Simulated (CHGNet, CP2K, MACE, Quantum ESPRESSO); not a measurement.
**How stiff is Ba2CdP4H6O16 (P2_1/c) (58 atoms)? Programs compared**

Aim: pressure against volume for Ba2CdP4H6O16 (P2_1/c) (58 atoms), with plane waves as the reference.

Results are calculated, not measured.

## (1) The structure

The cell holds 58 atoms (4 Ba, 2 Cd, 12 H, 8 P and 32 O), with edges of 5.43, 10.14 and 12.30 Å. Recipe: Ba2CdP4H6O16, space group P2_1/c, structure from the Crystallography Open Database, 1 x 1 x 1 conventional cells; every coordinate displaced by a Gaussian of 0.03 Å; bonds to H set to neutron lengths (C-H 1.089, N-H 1.015, O-H 0.983, B-H 1.19 Å) where the listed ones are shorter. Then the atoms were relaxed with MACE MP-0b3 medium in the fixed cell.

## (2) The reference input

Quantum ESPRESSO 7.5: Kohn-Sham DFT, PBE, SSSP efficiency 1.3.0 pseudopotentials, plane waves. Its input, pw.in, for the unchanged cell:

```
&control
  calculation = 'scf'
  pseudo_dir = './pseudo'
  outdir = './tmp'
  disk_io = 'none'
  tprnfor = .true.
  tstress = .true.
/
&system
  ibrav = 0
  nat = 58
  ntyp = 5
  ecutwfc = 60
  ecutrho = 480
  nosym = .true.
  occupations = 'smearing'
  smearing = 'fd'
  degauss = 0.003675
/
&electrons
  conv_thr = 2.9e-07
  electron_maxstep = 100
  mixing_beta = 0.4
  mixing_mode = 'plain'
  diagonalization = 'david'
/
ATOMIC_SPECIES
Ba 137.327 Ba.upf
Cd 112.414 Cd.upf
H 1.008 H.upf
P 30.974 P.upf
O 15.999 O.upf
CELL_PARAMETERS angstrom
5.43400 0.00000 0.00000
0.00000 10.14000 0.00000
-2.22636 0.00000 12.09480
ATOMIC_POSITIONS crystal
Ba 0.14413 0.84314 0.32567
Ba 0.85760 0.34285 0.17439
Ba 0.85678 0.15612 0.67467
Ba 0.14279 0.65715 0.82551
[... 52 atom lines left out ...]
O 0.82998 0.48527 0.65383
O 0.17069 0.98383 0.84659
K_POINTS automatic
2 1 1 0 0 0
```

```console
$ OMP_NUM_THREADS=1 mpirun -np 2 pw.x -in pw.in > output.txt
```

Elapsed: 11 min, on 2 MPI ranks of Arm Neoverse V1, shared host; peak memory 3.5 GiB; 21 min of CPU time.

It converged with an r.m.s. force component of 0.12 eV/Å and a pressure of 3.6 GPa.

## (3) The levels

Every level solves the same cells as single points. CPU time is summed over a level's finished runs, on a host shared with the other runs, so it is rough; the force column is the median over cells of the r.m.s. difference of force components from the reference.

| level | basis or training data | k-points | runs finished | CPU time | peak memory (GiB) | force difference (meV/Å) |
| --- | --- | --- | --- | --- | --- | --- |
| QE, PBE | plane waves, SSSP efficiency, 60/480 Ry | 2×1×1 | 3 of 3 | 73 min | 3.7 | reference |
| CP2K double zeta, PBE | DZVP-MOLOPT-SR, GTH-PBE potentials, 800 Ry | 2×1×1 | 3 of 3 | - | - | 73 |
| CP2K double zeta, PBE+D3(BJ) | DZVP-MOLOPT-SR, GTH-PBE potentials, 800 Ry | 2×1×1 | 3 of 3 | - | - | 72 |
| CP2K double zeta, RPBE | DZVP-MOLOPT-SR, GTH-PBE potentials, 800 Ry | 2×1×1 | 3 of 3 | - | - | 113 |
| CHGNet r2SCAN | trained on r2SCAN plane-wave data | - | 3 of 3 | - | - | 349 |
| MACE MP-0b3 medium | trained on PBE(+U) plane-wave data | - | 3 of 3 | - | - | 113 |

The reference's own r.m.s. force component runs from 112 to 120 meV/Å over these cells. MACE MP-0b3 medium relaxed the atoms, so in the cells that it relaxed its own forces are small, and its entry isn't an independent test there.

## (4) Pressure against volume

The cell is scaled evenly, and at each volume MACE MP-0b3 medium relaxes the atoms again before the single points. The unchanged volume is 11.490 Å³ an atom. Pressures in GPa:

| level | -3 % | 0 | +3 % |
| --- | --- | --- | --- |
| QE, PBE | 6.17 | 3.63 | 1.62 |
| CP2K double zeta, PBE | 6.98 | 4.37 | 2.28 |
| CP2K double zeta, PBE+D3(BJ) | 4.83 | 2.35 | 0.37 |
| CP2K double zeta, RPBE | 9.33 | 6.63 | 4.44 |
| CHGNet r2SCAN | -0.46 | -2.21 | -3.53 |
| MACE MP-0b3 medium | 4.88 | 2.57 | 0.75 |

Energy less that of the unchanged cell at the same level, in meV an atom:

| level | -3 % | +3 % |
| --- | --- | --- |
| QE, PBE | 9.58 | -4.81 |
| CP2K double zeta, PBE | 10.83 | -5.74 |
| CP2K double zeta, PBE+D3(BJ) | 6.32 | -1.48 |
| CP2K double zeta, RPBE | 16.85 | -11.35 |
| CHGNet r2SCAN | 1.46 | 1.40 |
| MACE MP-0b3 medium | 7.85 | -3.54 |

## (5) Moduli

From the three volumes nearest the unchanged one: B from the slope of pressure against ln V and from the curvature of the energy, the pressure that the slope of the energy implies, and the volume change at which the printed pressure crosses zero (a dash if it doesn't within the range).

| level | B from pressures (GPa) | B from energies (GPa) | printed pressure (GPa) | pressure from energies (GPa) | zero pressure at (%) |
| --- | --- | --- | --- | --- | --- |
| QE, PBE | 75.8 | 74.0 | 3.63 | 3.34 | - |
| CP2K double zeta, PBE | 78.4 | 78.8 | 4.37 | 3.85 | - |
| CP2K double zeta, PBE+D3(BJ) | 74.4 | 75.0 | 2.35 | 1.81 | - |
| CP2K double zeta, RPBE | 81.5 | 85.1 | 6.63 | 6.55 | - |
| CHGNet r2SCAN | 51.3 | 44.3 | -2.21 | 0.01 | - |
| MACE MP-0b3 medium | 68.8 | 66.7 | 2.57 | 2.65 | - |

As a check by hand on the reference: from -3 to +3 % the pressure falls by 4.54 GPa while ln V grows by 0.0600, a ratio of 75.7 GPa.

Gap between the highest filled and the lowest empty level on the runs' k-points, in eV:

| level | -3 % | 0 | +3 % |
| --- | --- | --- | --- |
| QE, PBE | 4.95 | 4.74 | 4.55 |

## (6) Outcome

The plane-wave reference (PBE) gives a bulk modulus of 75.8 GPa from its pressures, at a volume where its pressure is 3.63 GPa, and the pressure stays positive over the whole range. Other programs at PBE: CP2K double zeta, PBE 78.4 GPa (+3 %); its pressure lies +0.74 GPa from the reference's. Other functionals: CP2K double zeta, PBE+D3(BJ) 74.4 GPa (-2 %) and CP2K double zeta, RPBE 81.5 GPa (+8 %); their pressures lie -1.28 to +3.00 GPa from the reference's.

Learned potentials: CHGNet r2SCAN 51.3 GPa (-32 %) and MACE MP-0b3 medium 68.8 GPa (-9 %); their pressures lie -5.85 to -1.06 GPa from the reference's. The moduli are read at one volume but at unlike pressures, and a cell under tension is as a rule softer than one under compression. Moduli from the energies run from 44 to 85 GPa and part from those from pressures by as much as -13 % (CHGNet r2SCAN); they rest on small differences of energy, and for levels other than MACE MP-0b3 medium they hold the work of leftover forces. The reference's gap falls as the cell grows, from 4.95 eV at -3 % to 4.55 eV at +3 %.

Caveats: The atoms follow MACE MP-0b3 medium, not each level's own minimum, so these moduli only approach relaxed ones and hang on that choice. Three points at finite strain give rough moduli, at the given volume rather than at zero pressure. Pressures at a fixed plane-wave cutoff or in a small atom-centred basis hold some basis error. The cell is under 6 Å thick along one periodic direction, so every atom has periodic images of itself close by, which move with it. Spin–orbit coupling is left out, which matters for the levels of the heavy elements. The reference isn't exact: its cutoffs and mesh weren't converged further here, and in our tests on small cells the SSSP efficiency potentials stood apart from two norm-conserving sets for C–F bonds most, for P–O and Y–O bonds less. The learned potentials mimic data converged in k, so the sampling error of the reference's coarse mesh counts against them here, while programs on the same mesh share it. Where levels are smeared, the DFT runs use Fermi–Dirac occupations at 580 K (0.05 eV), and energies are free energies.

[Logs are printed without paths, hosts, clocks, repeated set-up lines and the standing remarks that a program may print on its own settings, such as how far it seeks lower states.]

[Hosts, paths, dates, database ids (printed as entryN), source tags and the programs' standing remarks are cut or masked in the printed files.]
